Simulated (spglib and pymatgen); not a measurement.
A powder of Y$_{2}$H$_{2}$C is trigonal.

Simulated powder pattern, Cu Kα, λ = 1.54184 Å (kinematic, ideal powder, no thermal factors, no anomalous dispersion; the 18 strongest lines at most, above 1 %, up to 2θ = 90°):

```csv
2θ (°),I/Imax (%)
14.77,7.0
28.11,19
29.79,22
31.89,100
41.42,25
49.74,23
54.22,21
58.11,2.6
59.07,19
60.31,16
66.67,5.6
69.31,5.6
69.58,2.4
76.65,7.4
81.87,13
83.25,6.3
86.79,3.9
87.57,5.5
```

Question: What lattice and cell parameters give these lines?

Answer: Centring P, a = b = 3.666 Å, c = 5.998 Å, α = β = 90.00°, γ = 120.00°. Lines: 14.77° (0001), 28.11° (1 0 -1 0), 29.79° (0002), 31.89° (1 0 -1 1)+(0 1 -1 1), 41.42° (0 1 -1 2)+(1 0 -1 2), 49.74° (1 1 -2 0), 54.22° (1 0 -1 3)+(0 1 -1 3), 58.11° (2 0 -2 0), 59.07° (1 1 -2 2), 60.31° (0 2 -2 1)+(2 0 -2 1), 66.67° (2 0 -2 2)+(0 2 -2 2), 69.31° (0 1 -1 4)+(1 0 -1 4), 69.58° (1 1 -2 3), 76.65° (0 2 -2 3)+(2 0 -2 3), 81.87° (2 1 -3 1)+(1 2 -3 1), 83.25° (1 1 -2 4), 86.79° (1 0 -1 5)+(0 1 -1 5), 87.57° (1 2 -3 2)+(2 1 -3 2). The structure behind the pattern has space group P-3m1 (No. 164); the lines alone need not fix it.

The structure is the DFT-relaxed one (GGA, GGA+U or r2SCAN) of Materials Project entry mp-644278. (spglib and pymatgen; tolerance 0.01 Å.)
